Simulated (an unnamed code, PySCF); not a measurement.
Process, species as SMILES: CC(C)O -> CCOC [methoxyethane]
Each molecule is optimised on its own at B3LYP-D3(BJ)/def2-TZVP (unnamed code), one conformer each, not searched for the lowest.

Wanted: isomerisation energy (enthalpy at 298 K, with B3LYP-D3(BJ) rigid-rotor harmonic-oscillator terms from PySCF), in kJ/mol. Cores are frozen in the correlated levels unless marked. Spin-orbit coupling is left out. Non-relativistic. CBS marks a two-point X^-3 extrapolation of the correlation energy; Hartree-Fock from the larger set. The bracket is a focal-point correction in the basis named.

```csv
level,program,isomerisation energy (kJ/mol)
RI-HF/aug-cc-pVTZ,unnamed code,41.9
revPBE/def2-TZVPD,unnamed code,45.5
PBE0/STO-3G,unnamed code,-11.0
PBE0/6-31G*,unnamed code,32.1
PBE0-D3(BJ)/def2-TZVP,unnamed code + dftd3,49.4
PBE0-D4/def2-TZVPD,unnamed code + dftd4,50.8
r2SCAN0-D4/def2-TZVPD,unnamed code + dftd4,51.5
r2SCAN0/def2-TZVPD,unnamed code,51.2
HSE06-D4/def2-TZVPD,unnamed code + dftd4,50.6
B2GP-PLYP-D4/def2-TZVPD,unnamed code + dftd4,49.4
MP2/STO-3G,unnamed code,-8.4
SCS-MP2/STO-3G,unnamed code,-7.5
CCSD/6-31G,unnamed code,53.2
CCSD(T)/cc-pVDZ,unnamed code,48.8
"RI-MP2/CBS(cc-pVTZ,cc-pVQZ)+[CCSD(T)-MP2]/cc-pVTZ",unnamed code,55.2
```
